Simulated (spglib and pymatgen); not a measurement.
**Dy₂(B₂Rh₃)₃: one structure**

```
CELL_PARAMETERS angstrom
      5.56503     0.00000     0.00000
     -2.78251     4.81946     0.00000
      0.00000     0.00000     8.52640
ATOMIC_POSITIONS crystal
  Dy 0.00000 0.00000 0.70608
  Dy 0.00000 0.00000 0.29392
  B  0.33333 0.66667 0.00000
  B  0.66667 0.33333 0.00000
  B  0.33333 0.66667 0.66755
  B  0.66667 0.33333 0.33245
  B  0.66667 0.33333 0.66755
  B  0.33333 0.66667 0.33245
  Rh 0.50000 0.00000 0.83581
  Rh 0.50000 0.00000 0.16419
  Rh 0.50000 0.50000 0.83581
  Rh 0.50000 0.50000 0.16419
  Rh 0.00000 0.50000 0.83581
  Rh 0.00000 0.50000 0.16419
  Rh 0.50000 0.00000 0.50000
  Rh 0.50000 0.50000 0.50000
  Rh 0.00000 0.50000 0.50000
```

Task: Find the space group, the conventional cell and the occupied Wyckoff positions.

Result: Hexagonal, point group 6/mmm, Pearson symbol hP17; the primitive cell holds 17 atoms. Sites, in one of the equivalent choices of origin:

Space group P6/mmm (No. 191); a = b = 5.565 Å, c = 8.526 Å, α = β = 90.00°, γ = 120.00°

```
atom  site  symmetry       x       y       z
----  ----  --------  ------  ------  ------
Dy      2e       6mm  0.0000  0.0000  0.2939
B       2c      -6m2  0.3333  0.6667  0.0000
B       4h       3m.  0.3333  0.6667  0.3325
Rh      6i       2mm  0.5000  0.5000  0.1642
Rh      3g       mmm  0.5000  0.5000  0.5000
```

The structure is the DFT-relaxed one (GGA, GGA+U or r2SCAN) of Materials Project entry mp-1225361. Worked out with spglib and pymatgen to 0.01 Å.
